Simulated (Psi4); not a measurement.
A dimer, CO2 ··· CH4O (SMILES O=C=O and CO), singlet; the first 3 atoms form monomer A.

```
9

O      1.1597     0.0067     0.0000
C      0.0000     0.0000     0.0000
O     -1.1597    -0.0067     0.0000
C      1.3129    -3.1166    -1.0328
O      0.0415    -2.5722    -0.7077
H      2.0533    -2.3586    -0.7814
H      1.5354    -4.0210    -0.4557
H      1.4037    -3.3467    -2.1002
H     -0.6358    -3.2218    -0.9200
```

Task: What interaction energy does SAPT0/jun-cc-pVDZ, frozen core run with Psi4 give, and which attractive term is the largest?

Result: Total -15.31 kJ/mol: electrostatics -27.59, exchange 25.17, induction -4.22, dispersion -8.68. The most attractive term is electrostatics.
